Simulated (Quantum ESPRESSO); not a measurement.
**Quantum ESPRESSO run on a sheet of PbO (4 atoms in the cell): self-consistent single point**

Method: revPBE, GBRV 1.5 ultrasoft (PBE) pseudopotentials (plane waves; Quantum ESPRESSO).

The input file:

```fortran
&control
   calculation = 'scf',
   prefix = 'scf',
   outdir = './work',
   pseudo_dir = './',
   tprnfor = .true.,
   tstress = .true.,
/
&system
   ibrav = 6,
   celldm(1) = 7.49181922,
   celldm(3) = 4.1281205701,
   nat = 4,
   ntyp = 2,
   ecutwfc = 40,
   ecutrho = 200,
   occupations = 'smearing',
   smearing = 'cold',
   degauss = 0.0073499,
   input_dft = 'revpbe',
/
&electrons
   conv_thr = 1.0d-10,
   mixing_beta = 0.5,
/
ATOMIC_SPECIES
Pb   207.2000  pb_pbe_v1.uspp.F.UPF
O     15.9990  o_pbe_v1.2.uspp.F.UPF
ATOMIC_POSITIONS crystal
Pb    0.50000000    0.00000000    0.57228200
Pb    0.00000000    0.50000000    0.42771800
O     0.00000000    0.00000000    0.50000000
O     0.50000000    0.50000000    0.50000000
K_POINTS automatic
4 4 1  0 0 0
```

Log, with long lists cut:

```
     G-vector sticks info
     --------------------
     sticks:   dense  smooth     PW     G-vecs:    dense   smooth      PW
     Sum         885     717    221                82967    59257    9713

     bravais-lattice index     =            6
     lattice parameter (alat)  =       7.4918  a.u.
     unit-cell volume          =    1735.8582 (a.u.)^3
     number of atoms/cell      =            4
     number of atomic types    =            2
     number of electrons       =        40.00
     number of Kohn-Sham states=           24
     kinetic-energy cutoff     =      40.0000  Ry
     charge density cutoff     =     200.0000  Ry
     scf convergence threshold =      1.0E-10
     mixing beta               =       0.5000
     number of iterations used =            8  plain     mixing
     Exchange-correlation= REVPBE
                           (   1   4   4   4   0   0   0)

     crystal axes: (cart. coord. in units of alat)
               a(1) = (   1.000000   0.000000   0.000000 )
               a(2) = (   0.000000   1.000000   0.000000 )
               a(3) = (   0.000000   0.000000   4.128121 )

     reciprocal axes: (cart. coord. in units 2 pi/alat)
               b(1) = (  1.000000  0.000000  0.000000 )
               b(2) = (  0.000000  1.000000  0.000000 )
               b(3) = (  0.000000  0.000000  0.242241 )

     ./pb_pbe_v1.uspp.F.UPF
     Pseudo is Ultrasoft + core correction, Zval = 14.0
     Using radial grid of  899 points,  6 beta functions with:
     Q(r) pseudized with  6 coefficients,  rinner =    1.000   1.000   1.000
                                                       1.000   1.000

     ./o_pbe_v1.2.uspp.F.UPF
     Pseudo is Ultrasoft + core correction, Zval =  6.0
     Using radial grid of  737 points,  5 beta functions with:
     Q(r) pseudized with  8 coefficients,  rinner =    0.900   0.900   0.900
                                                       0.900   0.900

     atomic species   valence    mass     pseudopotential
     Pb               14.00   207.20000     Pb( 1.00)
     O                 6.00    15.99900     O ( 1.00)

     16 Sym. Ops., with inversion, found ( 8 have fractional translation)

   Cartesian axes

     site n.     atom                  positions (alat units)
         1        Pb     tau(   1) = (   0.5000000   0.0000000   2.3624491  )
         2        Pb     tau(   2) = (   0.0000000   0.5000000   1.7656715  )
         3        O      tau(   3) = (   0.0000000   0.0000000   2.0640603  )
         4        O      tau(   4) = (   0.5000000   0.5000000   2.0640603  )

     number of k points=     6  Marzari-Vanderbilt smearing, width (Ry)=  0.0073
                       cart. coord. in units 2pi/alat
        k(    1) = (   0.0000000   0.0000000   0.0000000), wk =   0.1250000
        k(    2) = (   0.0000000   0.2500000   0.0000000), wk =   0.5000000
        k(    3) = (   0.0000000  -0.5000000   0.0000000), wk =   0.2500000
        k(    4) = (   0.2500000   0.2500000   0.0000000), wk =   0.5000000
        k(    5) = (   0.2500000  -0.5000000   0.0000000), wk =   0.5000000
        k(    6) = (  -0.5000000  -0.5000000   0.0000000), wk =   0.1250000

     Dense  grid:    82967 G-vectors     FFT dimensions: (  36,  36, 144)

     Smooth grid:    59257 G-vectors     FFT dimensions: (  32,  32, 125)

     Initial potential from superposition of free atoms

     starting charge      39.9953, renormalised to      40.0000

     negative rho (up, down):  3.431E-02 0.000E+00

     Self-consistent Calculation

     iteration #  1     ecut=    40.00 Ry     beta= 0.50
     Davidson diagonalization with overlap
     ethr =  1.00E-02,  avg # of iterations =  2.0

     negative rho (up, down):  3.290E-02 0.000E+00

     total energy              =    -392.38520384 Ry
     estimated scf accuracy    <       1.67767536 Ry

     iteration #  2     ecut=    40.00 Ry     beta= 0.50
     Davidson diagonalization with overlap
     ethr =  4.19E-03,  avg # of iterations =  3.5

     negative rho (up, down):  3.330E-02 0.000E+00

     total energy              =    -392.48306044 Ry
     estimated scf accuracy    <       3.24509125 Ry

     iteration #  3     ecut=    40.00 Ry     beta= 0.50
     Davidson diagonalization with overlap
     ethr =  4.19E-03,  avg # of iterations =  2.5

     negative rho (up, down):  3.353E-02 0.000E+00

     total energy              =    -393.10035150 Ry
     estimated scf accuracy    <       0.06987831 Ry

   [... 12 blocks of this kind left out ...]

     iteration # 16     ecut=    40.00 Ry     beta= 0.50
     Davidson diagonalization with overlap
     ethr =  5.07E-11,  avg # of iterations =  2.0

     negative rho (up, down):  3.488E-02 0.000E+00

     total energy              =    -393.10059117 Ry
     estimated scf accuracy    <          7.0E-10 Ry

     iteration # 17     ecut=    40.00 Ry     beta= 0.50
     Davidson diagonalization with overlap
     ethr =  1.75E-12,  avg # of iterations =  8.5

     negative rho (up, down):  3.488E-02 0.000E+00

     End of self-consistent calculation

          k = 0.0000 0.0000 0.0000 (  7447 PWs)   bands (ev):

   -18.3947 -17.8636 -15.9957 -15.9957 -15.9657 -15.9359 -15.8579 -15.8229
   -15.8229 -15.7993 -15.7874 -14.3751  -7.8169  -5.4308  -4.1852  -4.1852
    -1.7061  -1.6623  -1.6623  -0.5124   2.1554   2.1874   3.5872   4.2208

          k = 0.0000 0.2500 0.0000 (  7441 PWs)   bands (ev):

   -18.2821 -17.9145 -15.9883 -15.9681 -15.9238 -15.9089 -15.8918 -15.8244
   -15.7994 -15.7926 -15.6185 -14.5544  -7.7356  -5.9857  -4.1484  -3.8408
    -2.2829  -2.0636  -1.7182  -0.5942   3.0710   3.1148   3.7166   4.2983

   [... 4 blocks of this kind left out ...]

     the Fermi energy is     1.1993 ev

!    total energy              =    -393.10059117 Ry
     estimated scf accuracy    <          1.1E-11 Ry
     smearing contrib. (-TS)   =      -0.00000000 Ry
     internal energy E=F+TS    =    -393.10059117 Ry

     The total energy is F=E-TS. E is the sum of the following terms:
     one-electron contribution =   -1185.57090153 Ry
     hartree contribution      =     609.64514561 Ry
     xc contribution           =    -141.70626669 Ry
     ewald contribution        =     324.53143143 Ry

     convergence has been achieved in  17 iterations

     negative rho (up, down):  3.488E-02 0.000E+00

     Forces acting on atoms (cartesian axes, Ry/au):

     atom    1 type  1   force =     0.00000000    0.00000000    0.03412010
     atom    2 type  1   force =     0.00000000    0.00000000   -0.03412010
     atom    3 type  2   force =     0.00000000    0.00000000    0.00000000
     atom    4 type  2   force =     0.00000000    0.00000000    0.00000000

     Total force =     0.048253     Total SCF correction =     0.000011

     negative rho (up, down):  3.488E-02 0.000E+00
          total   stress  (Ry/bohr**3)                   (kbar)     P=       17.14
   0.00013144   0.00000000   0.00000000           19.34        0.00        0.00
   0.00000000   0.00013144   0.00000000            0.00       19.34        0.00
   0.00000000   0.00000000   0.00008668            0.00        0.00       12.75

   JOB DONE.
```

The run converged in 17 iterations.

The starting cell was generated: these elements placed on a structure prototype, without a prior relaxation; it need not be a known phase or ordering of this composition.

Cost on one core of a shared machine: roughly 40 s.
